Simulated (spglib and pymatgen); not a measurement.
## NdOF in R-3m

```cif
data_F6Nd6O6
_chemical_formula_sum 'Nd6 O6 F6'
_space_group_name_H-M_alt 'R-3m :H'
_space_group_IT_number 166
_space_group_name_Hall '-R 3 2"'
_cell_length_a 3.96135
_cell_length_b 3.96135
_cell_length_c 19.72670
_cell_angle_alpha 90.000
_cell_angle_beta 90.000
_cell_angle_gamma 120.000
loop_
_atom_site_label
_atom_site_type_symbol
_atom_site_symmetry_multiplicity
_atom_site_Wyckoff_symbol
_atom_site_fract_x
_atom_site_fract_y
_atom_site_fract_z
_atom_site_occupancy
Nd1 Nd 6 c 0.00000 0.00000 0.25801 1
O1 O 6 c 0.00000 0.00000 0.37821 1
F1 F 6 c 0.00000 0.00000 0.13007 1
```

Do the factor-group analysis of the Γ-point phonons.

Point group -3m, 6 atoms in the primitive cell, 18 modes. Γ = 3A1g + 3Eg + 3A2u + 3Eu. Acoustic: A2u + Eu. IR active: 2A2u + 2Eu. Raman active: 3A1g + 3Eg. Silent: none. (Labels as in phonopy's character tables, standard setting.)

Coordinates from mp-5634 of the Materials Project (computed, not measured). Analysis: spglib and pymatgen, 0.01 Å.
